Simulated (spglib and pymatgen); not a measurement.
Space group P2₁/c (No. 14); a = 5.897 Å, b = 6.077 Å, c = 10.283 Å, α = 90.00°, β = 124.83°, γ = 90.00°

```json
[
 {"atom": "Sr", "site": "4e", "symmetry": "1", "x": "0.2415", "y": "0.4544", "z": "0.2533"},
 {"atom": "Nd", "site": "2d", "symmetry": "-1", "x": "0.5000", "y": "0.0000", "z": "0.5000"},
 {"atom": "Ta", "site": "2a", "symmetry": "-1", "x": "0.0000", "y": "0.0000", "z": "0.0000"},
 {"atom": "O", "site": "4e", "symmetry": "1", "x": "0.3226", "y": "0.0374", "z": "0.2287"},
 {"atom": "O", "site": "4e", "symmetry": "1", "x": "0.1268", "y": "0.2273", "z": "0.4439"},
 {"atom": "O", "site": "4e", "symmetry": "1", "x": "0.7683", "y": "0.1858", "z": "0.0443"}
]
```

Question: Decompose the zone-centre vibrations into irreducible representations and say which are IR or Raman active.

Answer: Point group 2/m, 20 atoms in the primitive cell, 60 modes. Γ = 12Ag + 12Bg + 18Au + 18Bu. Acoustic: Au + 2Bu. IR active: 17Au + 16Bu. Raman active: 12Ag + 12Bg. Silent: none. (Labels as in phonopy's character tables, standard setting.)

Coordinates from mp-1208759 of the Materials Project (computed, not measured). Analysis: spglib and pymatgen, 0.01 Å.
